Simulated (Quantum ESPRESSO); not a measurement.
## KRb2TlF6: field gradients at the nuclei

```yaml
crystal:
  lattice:
    - [0.00000, 4.64034, 4.64034]
    - [4.64034, 0.00000, 4.64034]
    - [4.64034, 4.64034, 0.00000]
  atoms:
    - { symbol: K, position: [0.50000, 0.50000, 0.50000] }
    - { symbol: Rb, position: [0.75000, 0.75000, 0.75000] }
    - { symbol: Rb, position: [0.25000, 0.25000, 0.25000] }
    - { symbol: Tl, position: [0.00000, 0.00000, 0.00000] }
    - { symbol: F, position: [0.76705, 0.23295, 0.23295] }
    - { symbol: F, position: [0.23295, 0.76705, 0.76705] }
    - { symbol: F, position: [0.23295, 0.76705, 0.23295] }
    - { symbol: F, position: [0.76705, 0.23295, 0.76705] }
    - { symbol: F, position: [0.23295, 0.23295, 0.76705] }
    - { symbol: F, position: [0.76705, 0.76705, 0.23295] }
```
The cell comes from the Materials Project (a computed structure). It is KRb2TlF6 in Fm-3m; whether this form has been observed was not checked. Stability against distortions was not tested. Forces on the atoms reach 0.18 eV/Å at this level.

Convention: |Vzz| is the largest principal value, η_Q = (Vxx − Vyy)/Vzz, |C_Q| = |eQVzz/h|. Cores are frozen. Against all-electron runs on small test molecules, this scheme's |Vzz| missed by −6 to +4 % (−29 % in KF) on F.

Quadrupole moments taken as inputs (sizes, barn, from the tables of PySCF and pymatgen): ³⁹K 0.0585, ⁸⁵Rb 0.276.

What do the calculations give at each independent site (field gradients by a PBE PAW density (pw.x of a modified build of Quantum ESPRESSO, JTH datasets) with the all-electron reconstruction of Petrilli and co-workers, 22.5 Ha, k-mesh 4×4×4 through Γ)?


```json
[
 {"site": "K (atom 1)", "site symmetry": "m-3m", "Vzz (a.u.)": "0", "η_Q": "–", "∣C_Q∣ (MHz)": "0 (³⁹K)"},
 {"site": "Rb (atoms 2, 3)", "site symmetry": "-43m", "Vzz (a.u.)": "0", "η_Q": "–", "∣C_Q∣ (MHz)": "0 (⁸⁵Rb)"},
 {"site": "Tl (atom 4)", "site symmetry": "m-3m", "Vzz (a.u.)": "0", "η_Q": "–", "∣C_Q∣ (MHz)": "–"},
 {"site": "F (atoms 5, 6, 7, 8, 9, 10)", "site symmetry": "4mm", "Vzz (a.u.)": "0.879", "η_Q": "0.00", "∣C_Q∣ (MHz)": "–"}
]
```
